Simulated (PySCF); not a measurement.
Gas-phase reaction: 2 SiHCl3 + SiH4 = 3 SiH2 + 6 Cl

Method: PySCF energies plus ideal-gas RRHO corrections (1 bar). The comparison is the NASA 1993 polynomial table, which mixes measured and estimated data. † marks an energy on the PBE0/def2-TZVP geometry and frequencies; other levels use their own. MP2 freezes the core. 6-31G* has spherical d functions here. Open shells (unrestricted): Cl (multiplicity 2, electronic degeneracy 6); the rest are closed-shell singlets. Spin-orbit splitting is ignored; it lowers the true energy and changes the entropy of Cl. MP2 isn't extrapolated to the basis-set limit; its ΔH°(298 K) is 2386.6 kJ in def2-SVP and 2581.6 kJ in def2-TZVPP. The harmonic model lacks anharmonicity and excited electronic states, which grow with temperature; levels with a mode under 35 cm⁻¹ are left out. The table's entry may be an old estimate for SiHCl3, SiH2 (not checked at source).

ΔH° and ΔS° at 298 K: table 2422 kJ, 782 J/K; BLYP/def2-TZVP† 2318 kJ, 798 J/K; HF/6-31G* 1868 kJ, 804 J/K; MP2/def2-SVP† 2387 kJ, 798 J/K; PBE/def2-SVP 2482 kJ, 795 J/K.

Problem. With the heat capacities included, give log10 K at 500, 1000, 1200, 1400, 1800 K for each.

Solution. 
```tsv
T (K)	table	BLYP/def2-TZVP†	HF/6-31G*	MP2/def2-SVP†	PBE/def2-SVP
500	-212.0	-200.3	-153.0	-207.5	-217.6
1000	-84.8	-79.1	-55.2	-82.7	-87.9
1200	-63.5	-58.9	-38.9	-61.9	-66.3
1400	-48.3	-44.5	-27.3	-47.1	-50.9
1800	-28.0	-25.4	-11.9	-27.4	-30.4
```
Ten kJ in ΔG° is worth 1.04 decades in K at 500 K and 0.29 at 1800 K. Holding ΔH° and ΔS° at their 298 K values would give -29.5 (table), -25.6 (BLYP/def2-TZVP†), -12.2 (HF/6-31G*) at 1800 K.
